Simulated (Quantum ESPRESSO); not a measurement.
# KSrCl3 (cubic perovskite type): gap and tunnelling decay against the lattice constant, part 3 of 4

Wanted: energy, gap and decay constants of KSrCl3 (cubic perovskite type) over a range of lattice constants.

Quantum ESPRESSO 7.5; plane-wave DFT, PBE, GBRV ultrasoft pseudopotentials.

So far: Set-up; Ground state, a = 5.331 Å; Complex bands with pwcond.x, a = 5.331 Å.

The structure was built from a prototype and need not be the compound's stable phase.

## (4) Self-consistent run, a = 5.501 Å

a1.scf.in

```
&control
  prefix = 'a1.scf'
  outdir = './out'
  pseudo_dir = './pseudo'
  calculation = 'scf'
  tprnfor = .true.
/
&system
  ibrav = 0
  nat = 5
  ntyp = 3
  ecutwfc = 40
  ecutrho = 200
  occupations = 'fixed'
  nbnd = 24
/
&electrons
  conv_thr = 1e-09
  mixing_beta = 0.6
  electron_maxstep = 120
/
ATOMIC_SPECIES
  K   39.0983  k_pbe_v1.4.uspp.F.UPF
  Cl  35.4500  cl_pbe_v1.4.uspp.F.UPF
  Sr  87.6200  sr_pbe_v1.uspp.F.UPF
CELL_PARAMETERS angstrom
  5.50100000000000 0.00000000000000 0.00000000000000
  0.00000000000000 5.50100000000000 0.00000000000000
  0.00000000000000 0.00000000000000 5.50100000000000
ATOMIC_POSITIONS crystal
  K   0.000000000000 0.000000000000 0.000000000000
  Cl  0.500000000000 0.500000000000 0.000000000000
  Sr  0.500000000000 0.500000000000 0.500000000000
  Cl  0.500000000000 0.000000000000 0.500000000000
  Cl  0.000000000000 0.500000000000 0.500000000000
K_POINTS automatic
  6 6 6 0 0 0
```

Started as:

```console
$ OMP_NUM_THREADS=1 mpirun -n 4 pw.x -nk 4 -in a1.scf.in > a1.scf.out
```

Log:

```text
[banner, memory and clock lines left out]
Program PWSCF v.7.5 starts
[...]
Message from routine setup:
[...]
number of electrons       =        40.00
     number of Kohn-Sham states=           24
     kinetic-energy cutoff     =      40.0000  Ry
     charge density cutoff     =     200.0000  Ry
[...]
number of k points=    20
[...]
Dense  grid:    53715 G-vectors     FFT dimensions: (  48,  48,  48)
[...]
negative rho (up, down):  1.106E-01 0.000E+00
     Starting wfcs are   33 randomized atomic wfcs
[...]
negative rho (up, down):  1.111E-01 0.000E+00
[...]
estimated scf accuracy    <       0.18352865 Ry
[...]
negative rho (up, down):  1.102E-01 0.000E+00
[...]
estimated scf accuracy    <       0.01965793 Ry
[...]
negative rho (up, down):  1.100E-01 0.000E+00
[...]
estimated scf accuracy    <       0.00166578 Ry
[...]
negative rho (up, down):  1.100E-01 0.000E+00
[...]
estimated scf accuracy    <       0.00009018 Ry
[...]
negative rho (up, down):  1.100E-01 0.000E+00
[...]
estimated scf accuracy    <       0.00000126 Ry
[...]
negative rho (up, down):  1.099E-01 0.000E+00
[...]
estimated scf accuracy    <       0.00000025 Ry
[...]
negative rho (up, down):  1.099E-01 0.000E+00
[...]
estimated scf accuracy    <       0.00000007 Ry
[...]
negative rho (up, down):  1.099E-01 0.000E+00
[...]
estimated scf accuracy    <       0.00000001 Ry
[...]
negative rho (up, down):  1.099E-01 0.000E+00
[...]
highest occupied, lowest unoccupied level (ev):     1.1996    5.8277
!    total energy              =    -227.81016536 Ry
     estimated scf accuracy    <          2.8E-11 Ry
[...]
one-electron contribution =     -77.84975812 Ry
     hartree contribution      =      50.90953077 Ry
     xc contribution           =     -55.92789734 Ry
     ewald contribution        =    -144.94204067 Ry
     convergence has been achieved in   9 iterations
     negative rho (up, down):  1.099E-01 0.000E+00
[...]
Total force =     0.000000     Total SCF correction =     0.000000
[...]
```

Wall time 15 s (4 MPI ranks of Intel Xeon Platinum 8488C (Sapphire Rapids), shared host); peak memory 0.52 GiB; 58 s of CPU time.

Numbers from this step:

* free energy: -3099.5152 eV
* valence top, on the run's zero: 1.200 eV
* conduction bottom, on the run's zero: 5.828 eV
* gap by band count: 4.628 eV

## (5) Complex band structure, a = 5.501 Å

a1.cbs.in

```
&inputcond
  outdir = './out'
  prefixl = 'a1.scf'
  band_file = 'a1.cbs'
  ikind = 0
  ewind = 4.0
  epsproj = 1e-05
  nz1 = 7
  energy0 = 7.02
  denergy = -0.27
/
3
  0.00000000 0.00000000 1.00000000
  0.50000000 0.00000000 1.00000000
  0.50000000 0.50000000 1.00000000
31
```

Started as:

```console
$ OMP_NUM_THREADS=1 mpirun -n 4 pwcond.x -in a1.cbs.in > a1.cbs.out
```

Log:

```text
[banner, memory and clock lines left out]
Program PWCOND v.7.5 starts
[citation notice left out]

[...]
./out/a1.scf.save/

[...]
negative rho (up, down):  1.099E-01 0.000E+00
     Reading collected, re-writing distributed wavefunctions

===== INPUT FILE containing the left lead =====

     GEOMETRY:

     lattice parameter (alat)  =      10.3954  a.u.
     the volume                =    1123.3667 (a.u.)^3
     the cross section         =     108.0640 (a.u.)^2
     l of the unit cell        =       1.0000 (alat)
[...]
-0.1505764  -0.0000000  -0.8100000
 Left moving states:
   k1(2pi/a)   k2(2pi/a)   E-Ef (eV)
   0.0207827  -0.0000000  -0.8100000
   0.0207827  -0.0000000  -0.8100000
   0.1505764  -0.0000000  -0.8100000

---  E-Ef =   -1.0800000  k =    0.5000000   0.5000000
---  ie =         31  ik =          3
 Nchannels of the left tip =            3
 Right moving states:
   k1(2pi/a)   k2(2pi/a)   E-Ef (eV)
  -0.1451073  -0.0000000  -1.0800000
  -0.1451073  -0.0000000  -1.0800000
  -0.2498131  -0.0000000  -1.0800000
 Left moving states:
   k1(2pi/a)   k2(2pi/a)   E-Ef (eV)
   0.1451073  -0.0000000  -1.0800000
   0.1451073  -0.0000000  -1.0800000
   0.2498131  -0.0000000  -1.0800000

[...]
```

The job ended after 5.8 min (4 MPI ranks; peak memory 0.47 GiB; 23 min of CPU time).

Numbers from this step:

* peak of the smallest κ at the zone centre: 0.337 Å⁻¹
* energy of the peak at the zone centre: 2.43 eV
* peak of the smallest κ at (1/2, 0): 0.369 Å⁻¹
* peak of the smallest κ at (1/2, 1/2): 0.384 Å⁻¹

K across = (0, 0) in the cell's reciprocal vectors; values within 0.0025 1/Å of each other count once, columns are sorted by size at each energy, a dash where no further value was kept. Table of Im kz of the slowest decaying states by energy, zero at the highest filled level of the SCF mesh:

| energy (eV) | decay 1 (Å⁻¹) | decay 2 (Å⁻¹) | decay 3 (Å⁻¹) |
| --- | --- | --- | --- |
| -1.08 | 0.101 | 0.221 | 0.566 |
| -0.81 | 0.079 | 0.328 | 0.427 |
| -0.54 | 0.424 | 0.944 | 1.10 |
| -0.27 | 0.383 | 0.478 | 0.608 |
| 0.00 | 0.141 | 0.319 | 0.498 |
| 0.27 | 0.204 | 0.413 | 0.532 |
| 0.54 | 0.244 | 0.464 | 0.545 |
| 0.81 | 0.271 | 0.495 | 0.552 |
| 1.08 | 0.292 | 0.516 | 0.554 |
| 1.35 | 0.308 | 0.529 | 0.552 |
| 1.62 | 0.32 | 0.537 | 0.547 |
| 1.89 | 0.328 | 0.538 | 0.648 |
| 2.16 | 0.334 | 0.527 | 0.539 |
| 2.43 | 0.337 | 0.513 | 0.535 |
| 2.70 | 0.337 | 0.497 | 0.528 |
| 2.97 | 0.334 | 0.479 | 0.519 |
| 3.24 | 0.325 | 0.46 | 0.507 |
| 3.51 | 0.311 | 0.441 | 0.492 |
| 3.78 | 0.286 | 0.423 | 0.475 |
| 4.05 | 0.248 | 0.407 | 0.455 |
| 4.32 | 0.189 | 0.394 | 0.432 |
| 4.59 | 0.069 | 0.382 | 0.405 |
| 4.86 | 0.371 | 0.517 | 0.652 |
| 5.13 | 0.336 | 0.361 | 0.492 |
| 5.40 | 0.291 | 0.35 | 0.463 |
| 5.67 | 0.232 | 0.337 | 0.43 |
| 5.94 | 0.145 | 0.298 | 0.324 |
| 6.21 | 0.309 | 0.348 | 0.446 |
| 6.48 | 0.036 | 0.204 | 0.29 |
| 6.75 | 0.215 | 0.254 | 0.305 |
| 7.02 | 0.056 | 0.076 | 0.272 |

## (6) Self-consistent run, a = 5.671 Å

a2.scf.in is the input of step 4 with these lines changed:

```diff
@@ -1,3 +1,3 @@
 &control
-  prefix = 'a1.scf'
+  prefix = 'a2.scf'
   outdir = './out'
@@ -26,5 +26,5 @@
 CELL_PARAMETERS angstrom
-  5.50100000000000 0.00000000000000 0.00000000000000
-  0.00000000000000 5.50100000000000 0.00000000000000
-  0.00000000000000 0.00000000000000 5.50100000000000
+  5.67100000000000 0.00000000000000 0.00000000000000
+  0.00000000000000 5.67100000000000 0.00000000000000
+  0.00000000000000 0.00000000000000 5.67100000000000
 ATOMIC_POSITIONS crystal
```

Started as:

```console
$ OMP_NUM_THREADS=1 mpirun -n 4 pw.x -nk 4 -in a2.scf.in > a2.scf.out
```

Log:

```text
[banner, memory and clock lines left out]
Program PWSCF v.7.5 starts
[...]
Message from routine setup:
[...]
number of electrons       =        40.00
     number of Kohn-Sham states=           24
     kinetic-energy cutoff     =      40.0000  Ry
     charge density cutoff     =     200.0000  Ry
[...]
number of k points=    20
[...]
Dense  grid:    58701 G-vectors     FFT dimensions: (  50,  50,  50)
[...]
negative rho (up, down):  1.107E-01 0.000E+00
     Starting wfcs are   33 randomized atomic wfcs
[...]
negative rho (up, down):  1.108E-01 0.000E+00
[...]
estimated scf accuracy    <       0.19958103 Ry
[...]
negative rho (up, down):  1.099E-01 0.000E+00
[...]
estimated scf accuracy    <       0.02286528 Ry
[...]
negative rho (up, down):  1.098E-01 0.000E+00
[...]
estimated scf accuracy    <       0.00188307 Ry
[...]
negative rho (up, down):  1.098E-01 0.000E+00
[...]
estimated scf accuracy    <       0.00010311 Ry
[...]
negative rho (up, down):  1.098E-01 0.000E+00
[...]
estimated scf accuracy    <       0.00000229 Ry
[...]
negative rho (up, down):  1.097E-01 0.000E+00
[...]
estimated scf accuracy    <       0.00000006 Ry
[...]
negative rho (up, down):  1.097E-01 0.000E+00
[...]
estimated scf accuracy    <       0.00000002 Ry
[...]
negative rho (up, down):  1.097E-01 0.000E+00
[...]
estimated scf accuracy    <          3.5E-09 Ry
[...]
negative rho (up, down):  1.097E-01 0.000E+00
[...]
highest occupied, lowest unoccupied level (ev):     0.5896    5.0384
!    total energy              =    -227.81842369 Ry
     estimated scf accuracy    <          4.0E-10 Ry
[...]
one-electron contribution =     -84.67442155 Ry
     hartree contribution      =      53.27239395 Ry
     xc contribution           =     -55.81929404 Ry
     ewald contribution        =    -140.59710205 Ry
     convergence has been achieved in   9 iterations
     negative rho (up, down):  1.097E-01 0.000E+00
[...]
Total force =     0.000000     Total SCF correction =     0.000000
[...]
```

Elapsed: 16 s, on 4 MPI ranks; peak memory 0.43 GiB.

Read from the output:

| Item | Value |
| --- | --- |
| free energy | -3099.6276 eV |
| valence top, on the run's zero | 0.5896 eV |
| conduction bottom, on the run's zero | 5.038 eV |
| gap by band count | 4.449 eV |

The run needed 9 iterations to bring the estimated error under 1e-09 Ry.

## (7) Complex band structure, a = 5.671 Å

a2.cbs.in is the input of step 5 with these lines changed:

```diff
@@ -2,4 +2,4 @@
   outdir = './out'
-  prefixl = 'a1.scf'
-  band_file = 'a1.cbs'
+  prefixl = 'a2.scf'
+  band_file = 'a2.cbs'
   ikind = 0
```

Started as:

```console
$ OMP_NUM_THREADS=1 mpirun -n 4 pwcond.x -in a2.cbs.in > a2.cbs.out
```

Log:

```text
[banner, memory and clock lines left out]
Program PWCOND v.7.5 starts
[citation notice left out]

[...]
./out/a2.scf.save/

[...]
negative rho (up, down):  1.097E-01 0.000E+00
     Reading collected, re-writing distributed wavefunctions

===== INPUT FILE containing the left lead =====

     GEOMETRY:

     lattice parameter (alat)  =      10.7166  a.u.
     the volume                =    1230.7661 (a.u.)^3
     the cross section         =     114.8463 (a.u.)^2
     l of the unit cell        =       1.0000 (alat)
[...]
-0.1388258  -0.0000000  -0.8100000
 Left moving states:
   k1(2pi/a)   k2(2pi/a)   E-Ef (eV)
   0.0871845  -0.0000000  -0.8100000
   0.0871845  -0.0000000  -0.8100000
   0.1388258  -0.0000000  -0.8100000

---  E-Ef =   -1.0800000  k =    0.5000000   0.5000000
---  ie =         31  ik =          3
 Nchannels of the left tip =            3
 Right moving states:
   k1(2pi/a)   k2(2pi/a)   E-Ef (eV)
  -0.2464253  -0.0000000  -1.0800000
  -0.2464253  -0.0000000  -1.0800000
  -0.2745242  -0.0000000  -1.0800000
 Left moving states:
   k1(2pi/a)   k2(2pi/a)   E-Ef (eV)
   0.2464253  -0.0000000  -1.0800000
   0.2464253  -0.0000000  -1.0800000
   0.2745242  -0.0000000  -1.0800000

[...]
```

Wall time 6.3 min (4 MPI ranks); peak memory 0.49 GiB; 25 min of CPU time.

This step gave:

* peak of the smallest κ at the zone centre: 0.343 Å⁻¹
* peak of the smallest κ at (1/2, 0): 0.375 Å⁻¹
* peak of the smallest κ at (1/2, 1/2): 0.394 Å⁻¹

K across = (0, 0) in the cell's reciprocal vectors; values within 0.0025 1/Å of each other count once, columns are sorted by size at each energy, a dash where no further value was kept. Table of Im kz of the slowest decaying states by energy, zero at the highest filled level of the SCF mesh:

| energy (eV) | decay 1 (Å⁻¹) | decay 2 (Å⁻¹) | decay 3 (Å⁻¹) |
| --- | --- | --- | --- |
| -1.08 | 0.196 | 0.335 | 0.622 |
| -0.81 | 0.138 | 0.302 | 0.508 |
| -0.27 | 0.347 | 0.481 | 0.588 |
| 0.00 | 0.164 | 0.337 | 0.497 |
| 0.54 | 0.263 | 0.479 | 0.554 |
| 0.81 | 0.289 | 0.512 | 0.561 |
| 1.35 | 0.322 | 0.547 | 0.56 |
| 1.62 | 0.332 | 0.554 | 0.66 |
| 1.89 | 0.339 | 0.544 | 0.558 |
| 2.43 | 0.343 | 0.517 | 0.553 |
| 2.70 | 0.34 | 0.5 | 0.546 |
| 3.24 | 0.319 | 0.462 | 0.524 |
| 3.51 | 0.298 | 0.443 | 0.509 |
| 4.05 | 0.214 | 0.409 | 0.471 |
| 4.32 | 0.126 | 0.395 | 0.448 |
| 4.59 | 0.382 | 0.42 | 0.548 |
| 5.13 | 0.35 | 0.356 | 0.499 |
| 5.40 | 0.303 | 0.343 | 0.469 |
| 5.94 | 0.153 | 0.308 | 0.312 |
| 6.21 | 0.035 | 0.293 | 0.349 |
| 6.75 | 0.205 | 0.229 | 0.319 |
| 7.02 | 0.257 | 0.347 | 0.774 |

K across = (1/2, 0) in the cell's reciprocal vectors; values within 0.0025 1/Å of each other count once, columns are sorted by size at each energy, a dash where no further value was kept. The Im kz of the slowest decaying states by energy, zero at the highest filled level of the SCF mesh:

| energy (eV) | decay 1 (Å⁻¹) | decay 2 (Å⁻¹) | decay 3 (Å⁻¹) |
| --- | --- | --- | --- |
| -1.08 | 0.492 | 0.57 | 0.712 |
| -0.81 | 0.017 | 0.178 | 0.394 |
| -0.54 | 0.063 | 0.41 | 0.689 |
| -0.27 | 0.058 | 0.087 | 0.538 |
| 0.00 | 0.064 | 0.204 | 0.34 |
| 0.27 | 0.258 | 0.356 | 0.433 |
| 0.54 | 0.291 | 0.487 | 0.525 |
| 0.81 | 0.315 | 0.521 | 0.659 |
| 1.08 | 0.333 | 0.544 | 0.674 |
| 1.35 | 0.347 | 0.558 | 0.682 |
| 1.62 | 0.357 | 0.567 | 0.686 |
| 1.89 | 0.365 | 0.571 | 0.686 |
| 2.16 | 0.37 | 0.571 | 0.683 |
| 2.43 | 0.374 | 0.568 | 0.678 |
| 2.70 | 0.375 | 0.562 | 0.67 |
| 2.97 | 0.375 | 0.553 | 0.661 |
| 3.24 | 0.374 | 0.542 | 0.648 |
| 3.51 | 0.371 | 0.528 | 0.634 |
| 3.78 | 0.366 | 0.512 | 0.618 |
| 4.05 | 0.36 | 0.493 | 0.599 |
| 4.32 | 0.352 | 0.471 | 0.577 |
| 4.59 | 0.342 | 0.447 | 0.553 |
| 4.86 | 0.33 | 0.418 | 0.524 |
| 5.13 | 0.314 | 0.385 | 0.49 |
| 5.40 | 0.292 | 0.345 | 0.414 |
| 5.67 | 0.262 | 0.293 | 0.297 |
| 5.94 | 0.123 | 0.215 | 0.233 |
| 6.21 | 0.124 | 0.132 | 0.361 |
| 6.48 | 0.329 | 0.406 | 0.502 |
| 6.75 | 0.08 | 0.298 | 0.336 |
| 7.02 | 0.158 | 0.227 | 0.267 |

K across = (1/2, 1/2) in the cell's reciprocal vectors; values within 0.0025 1/Å of each other count once, columns are sorted by size at each energy, a dash where no further value was kept. Table of Im kz of the slowest decaying states by energy, zero at the highest filled level of the SCF mesh:

| energy (eV) | decay 1 (Å⁻¹) | decay 2 (Å⁻¹) | decay 3 (Å⁻¹) |
| --- | --- | --- | --- |
| -1.08 | 0.448 | 0.879 | 0.893 |
| -0.81 | 0.576 | 0.929 | 1.02 |
| -0.27 | 0.218 | 0.676 | 0.902 |
| 0.00 | 0.029 | 0.116 | 0.266 |
| 0.54 | 0.323 | 0.458 | 0.724 |
| 0.81 | 0.342 | 0.571 | 0.729 |
| 1.35 | 0.368 | 0.728 | 0.734 |
| 1.62 | 0.377 | 0.722 | 0.739 |
| 1.89 | 0.384 | 0.715 | 0.74 |
| 2.43 | 0.392 | 0.692 | 0.734 |
| 2.70 | 0.393 | 0.678 | 0.727 |
| 3.24 | 0.392 | 0.642 | 0.709 |
| 3.51 | 0.39 | 0.62 | 0.698 |
| 4.05 | 0.382 | 0.568 | 0.669 |
| 4.32 | 0.376 | 0.537 | 0.652 |
| 4.59 | 0.368 | 0.502 | 0.634 |
| 5.13 | 0.35 | 0.413 | 0.59 |
| 5.40 | 0.339 | 0.353 | 0.565 |
| 5.94 | 0.141 | 0.311 | 0.503 |
| 6.21 | 0.294 | 0.465 | 0.517 |
| 6.75 | 0.093 | 0.25 | 0.361 |
| 7.02 | 0.197 | 0.219 | 0.271 |

## (8) Self-consistent run, a = 5.841 Å

a3.scf.in is the input of step 6 with these lines changed:

```diff
@@ -1,3 +1,3 @@
 &control
-  prefix = 'a2.scf'
+  prefix = 'a3.scf'
   outdir = './out'
@@ -26,5 +26,5 @@
 CELL_PARAMETERS angstrom
-  5.67100000000000 0.00000000000000 0.00000000000000
-  0.00000000000000 5.67100000000000 0.00000000000000
-  0.00000000000000 0.00000000000000 5.67100000000000
+  5.84100000000000 0.00000000000000 0.00000000000000
+  0.00000000000000 5.84100000000000 0.00000000000000
+  0.00000000000000 0.00000000000000 5.84100000000000
 ATOMIC_POSITIONS crystal
```

Started as:

```console
$ OMP_NUM_THREADS=1 mpirun -n 4 pw.x -nk 4 -in a3.scf.in > a3.scf.out
```

Log:

```text
[banner, memory and clock lines left out]
Program PWSCF v.7.5 starts
[...]
Message from routine setup:
[...]
number of electrons       =        40.00
     number of Kohn-Sham states=           24
     kinetic-energy cutoff     =      40.0000  Ry
     charge density cutoff     =     200.0000  Ry
[...]
number of k points=    20
[...]
Dense  grid:    64229 G-vectors     FFT dimensions: (  50,  50,  50)
[...]
negative rho (up, down):  1.117E-01 0.000E+00
     Starting wfcs are   33 randomized atomic wfcs
[...]
negative rho (up, down):  1.118E-01 0.000E+00
[...]
estimated scf accuracy    <       0.21992575 Ry
[...]
negative rho (up, down):  1.110E-01 0.000E+00
[...]
estimated scf accuracy    <       0.02815617 Ry
[...]
negative rho (up, down):  1.109E-01 0.000E+00
[...]
estimated scf accuracy    <       0.00206283 Ry
[...]
negative rho (up, down):  1.110E-01 0.000E+00
[...]
estimated scf accuracy    <       0.00009747 Ry
[...]
negative rho (up, down):  1.109E-01 0.000E+00
[...]
estimated scf accuracy    <       0.00000178 Ry
[...]
negative rho (up, down):  1.109E-01 0.000E+00
[...]
estimated scf accuracy    <       0.00000007 Ry
[...]
negative rho (up, down):  1.109E-01 0.000E+00
[...]
estimated scf accuracy    <       0.00000002 Ry
[...]
negative rho (up, down):  1.109E-01 0.000E+00
[...]
estimated scf accuracy    <          2.5E-09 Ry
[...]
negative rho (up, down):  1.109E-01 0.000E+00
[...]
highest occupied, lowest unoccupied level (ev):     0.0624    4.3376
!    total energy              =    -227.81257023 Ry
     estimated scf accuracy    <          1.5E-10 Ry
[...]
one-electron contribution =     -91.16253612 Ry
     hartree contribution      =      55.58309261 Ry
     xc contribution           =     -55.72804784 Ry
     ewald contribution        =    -136.50507888 Ry
     convergence has been achieved in   9 iterations
     negative rho (up, down):  1.109E-01 0.000E+00
[...]
Total force =     0.000000     Total SCF correction =     0.000000
[...]
```

Wall time 17 s (4 MPI ranks); peak memory 0.56 GiB.

This step gave:

| Item | Value |
| --- | --- |
| free energy | -3099.5479 eV |
| valence top, on the run's zero | 0.06240 eV |
| conduction bottom, on the run's zero | 4.338 eV |
| gap by band count | 4.275 eV |

## (9) Complex band structure, a = 5.841 Å

a3.cbs.in is the input of step 7 with these lines changed:

```diff
@@ -2,4 +2,4 @@
   outdir = './out'
-  prefixl = 'a2.scf'
-  band_file = 'a2.cbs'
+  prefixl = 'a3.scf'
+  band_file = 'a3.cbs'
   ikind = 0
```

Started as:

```console
$ OMP_NUM_THREADS=1 mpirun -n 4 pwcond.x -in a3.cbs.in > a3.cbs.out
```

Log:

```text
[banner, memory and clock lines left out]
Program PWCOND v.7.5 starts
[citation notice left out]

[...]
./out/a3.scf.save/

[...]
negative rho (up, down):  1.109E-01 0.000E+00
     Reading collected, re-writing distributed wavefunctions

===== INPUT FILE containing the left lead =====

     GEOMETRY:

     lattice parameter (alat)  =      11.0379  a.u.
     the volume                =    1344.8016 (a.u.)^3
     the cross section         =     121.8350 (a.u.)^2
     l of the unit cell        =       1.0000 (alat)
[...]
-0.1644583  -0.0000000  -0.8100000
 Left moving states:
   k1(2pi/a)   k2(2pi/a)   E-Ef (eV)
   0.1337909  -0.0000000  -0.8100000
   0.1644583  -0.0000000  -0.8100000
   0.1644583  -0.0000000  -0.8100000

---  E-Ef =   -1.0800000  k =    0.5000000   0.5000000
---  ie =         31  ik =          3
 Nchannels of the left tip =            3
 Right moving states:
   k1(2pi/a)   k2(2pi/a)   E-Ef (eV)
  -0.3275368  -0.0000000  -1.0800000
  -0.4664090  -0.0000000  -1.0800000
  -0.4664090  -0.0000000  -1.0800000
 Left moving states:
   k1(2pi/a)   k2(2pi/a)   E-Ef (eV)
   0.3275368  -0.0000000  -1.0800000
   0.4664090  -0.0000000  -1.0800000
   0.4664090  -0.0000000  -1.0800000

[...]
```

Run time: 7 min. Hardware: 4 MPI ranks; peak memory 0.51 GiB; 28 min of CPU time.

Numbers from this step:

* peak of the smallest κ at the zone centre: 0.347 Å⁻¹
* energy of the peak at the zone centre: 2.16 eV
* peak of the smallest κ at (1/2, 0): 0.381 Å⁻¹
* peak of the smallest κ at (1/2, 1/2): 0.401 Å⁻¹

K across = (0, 0) in the cell's reciprocal vectors; values within 0.0025 1/Å of each other count once, columns are sorted by size at each energy, a dash where no further value was kept. The Im kz of the slowest decaying states by energy, zero at the highest filled level of the SCF mesh:

| energy (eV) | decay 1 (Å⁻¹) | decay 2 (Å⁻¹) | decay 3 (Å⁻¹) |
| --- | --- | --- | --- |
| -1.08 | 0.321 | 0.419 | 0.666 |
| -0.81 | 0.156 | 0.218 | 0.271 |
| -0.27 | 0.292 | 0.482 | 0.491 |
| 0.00 | 0.18 | 0.346 | 0.496 |
| 0.54 | 0.278 | 0.493 | 0.562 |
| 0.81 | 0.303 | 0.527 | 0.569 |
| 1.35 | 0.333 | 0.563 | 0.567 |
| 1.62 | 0.341 | 0.56 | 0.571 |
| 1.89 | 0.346 | 0.549 | 0.574 |
| 2.43 | 0.345 | 0.52 | 0.569 |
| 2.70 | 0.339 | 0.502 | 0.562 |
| 3.24 | 0.309 | 0.462 | 0.539 |
| 3.51 | 0.281 | 0.443 | 0.523 |
| 4.05 | 0.167 | 0.408 | 0.484 |
| 4.32 | 0.392 | 0.459 | 0.575 |
| 4.59 | 0.378 | 0.431 | 0.553 |
| 5.13 | 0.348 | 0.357 | 0.502 |
| 5.40 | 0.308 | 0.331 | 0.471 |
| 5.94 | 0.031 | 0.14 | 0.28 |
| 6.21 | 0.269 | 0.343 | 0.457 |
| 6.75 | 0.177 | 0.188 | 0.322 |
| 7.02 | 0.055 | 0.128 | 0.236 |

[end of part 3 of 4]

[Logs are printed without paths, hosts, clocks, repeated set-up lines and the standing remarks that a program may print on its own settings, such as how far it seeks lower states.]

[Hosts, paths, dates, database ids (printed as entryN), source tags and the programs' standing remarks are cut or masked in the printed files.]

[Maps of the electrostatic potential energy from the unnamed code leave out the sawtooth potential of an applied field or a dipole correction, so their vacuum need not be flat; planar profiles and work functions include it.]
